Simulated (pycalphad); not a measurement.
All values are pycalphad results on the COST 507 light-alloy database (1999) (1 atm), not direct measurements. The data set is of 1999 and partly superseded. Diffusion is slow at the low end, where real alloys seldom reach equilibrium.

Molar enthalpy of Al-1.697Mg-0.1839Li (wt.%) in equilibrium (SER reference):

```csv
T (K),H (kJ/mol),phases
1100,33.76,liquid
1060,32.49,liquid
1020,31.22,liquid
980,29.95,liquid
940,28.68,liquid
900,17.01,fcc
860,15.71,fcc
820,14.45,fcc
780,13.22,fcc
740,12.01,fcc
700,10.83,fcc
660,9.67,fcc
620,8.52,fcc
580,7.40,fcc
540,6.29,fcc
500,5.20,fcc
460,4.13,fcc
420,3.08,fcc
380,2.00,fcc + ALMG_BETA
```

Cooling from 940 K to 900 K, across the freezing range, releases 11.7 kJ/mol, or 435 J/g. The slope is 32 J/(mol K) in the liquid and 33 J/(mol K) just below the solidus, where it includes any heat of precipitation. Liquidus 925 K, solidus 906 K. Changes were sought between steps of 40 K, so a narrower field can be missed.

Database names, with the compositions (at.%) that they take in these runs: ALMG_BETA: Al 61 Mg 39.
